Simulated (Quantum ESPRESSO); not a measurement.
**Short convergence ladders for Y (P-3m1, 2 atoms in the cell)**

```
CELL_PARAMETERS angstrom
      1.81953    -3.15151     0.00000
      1.81953     3.15151     0.00000
      0.00000     0.00000     5.71281
ATOMIC_POSITIONS crystal
  Y  0.33333 0.66667 0.25875
  Y  0.66667 0.33333 0.75000
```

Base method: PBE, SSSP 1.1.2 efficiency (PBE) pseudopotentials (plane waves; Quantum ESPRESSO).

Base settings: ecutwfc = 40 Ry; ecutrho = 320 Ry; occupations = smearing; smearing = gauss; degauss = 0.0073499 Ry; potentials = {Y: Y_pbe_v1.uspp.F.UPF}; K_POINTS = automatic 4 4 2 0 0 0; conv_thr = 1e-11 Ry; mixing_beta = 0.5.

The count of work is k-points × plane waves × bands × iterations; it is no time. Core times come from one kind of shared machine, to one figure; runs under 30 s give none.

**The cutoff for other potential files**

Level: DFT, PBE, plane waves, PSlibrary ultrasoft (PBE) pseudopotentials.

In this ladder: pseudopotentials = {Y: Y.pbe-spn-rrkjus_psl.1.0.0.UPF}. Moved along: ecutrho.

The second cell is the first with its lattice scaled by 0.98.

The mesh stays at the base's, so the ladder's end is converged at best in this setting alone.

Only quantities that move along the ladder and can be compared are tabulated.

| ecutwfc | free energy less the last step's (meV/atom) | energy of the compressed cell less the first (meV/atom) | pressure (GPa) | count of work / last |
|---|---|---|---|---|
| 20 Ry | 1291.51 | 32.62 | -22.04 | 0.099 |
| 25 Ry | 314.77 | 31.19 | -6.15 | 0.16 |
| 31 Ry | 59.14 | 30.44 | -0.34 | 0.20 |
| 38 Ry | 20.49 | 30.77 | 1.01 | 0.30 |
| 45 Ry | 16.10 | 30.77 | 1.05 | 0.33 |
| 54 Ry | 9.02 | 30.66 | 0.99 | 0.43 |
| 68 Ry | 1.96 | 30.67 | 1.09 | 0.71 |
| 90 Ry | 0.00 | 30.68 | 1.10 | 1.0 |

Coarsest ecutwfc that holds the pressure within 0.5 GPa of the last step, with all finer ones: 38 Ry, at 0.30 of the last step's count of work; the step before is off by 1.4 GPa.

Coarsest ecutwfc that holds the free energy within 5 meV/atom of the last step, with all finer ones: 68 Ry; the step before is off by 9.0 meV/atom.

Coarsest ecutwfc that holds the energy of the compressed cell less the first within 0.2 meV/atom of the last step, with all finer ones: 38 Ry, at 0.30 of the last step's count of work; the step before is off by 0.24 meV/atom.

At the lowest cutoff the pressure lies 23.1 GPa under the last step's, the usual sign of Pulay stress in an incomplete plane-wave basis.

**The relaxed cell against the cutoff**

On Y (P6_3/mmc, 2 atoms in the cell): atoms on their sites.

In this ladder: calculation = vc-relax; tprnfor = default; tstress = default. Moved along: ecutrho.

The mesh stays at the base's, so the ladder's end is converged at best in this setting alone.

Only quantities that move along the ladder and can be compared are tabulated.

| ecutwfc | relaxed volume (Å³/atom) | relaxation steps | core time / last (rough) |
|---|---|---|---|
| 20 Ry | 33.412 | 7 | – |
| 24 Ry | 32.867 | 6 | – |
| 28 Ry | 33.096 | 7 | – |
| 34 Ry | 33.516 | 7 | 0.3 |
| 40 Ry | 33.567 | 7 | 0.3 |
| 48 Ry | 33.531 | 7 | 0.4 |
| 60 Ry | 33.578 | 7 | 0.6 |
| 80 Ry | 33.577 | 7 | 1 |

Coarsest ecutwfc that holds the relaxed volume within 0.067 Å³/atom of the last step, with all finer ones: 34 Ry, at about 0.3 of the last step's time; the step before is off by 0.48 Å³/atom.

At the lowest cutoff the cell relaxes to a volume 0.5 % smaller than at the highest.

On the base run: the starting cell has typed, rounded lattice constants, without a prior relaxation at this level. Its lattice was rescaled by up to half a per cent. One atom was moved a little off its site on purpose. Without a gap this mesh is coarse (it stands for a supercell whose shortest vector is 11 Å).
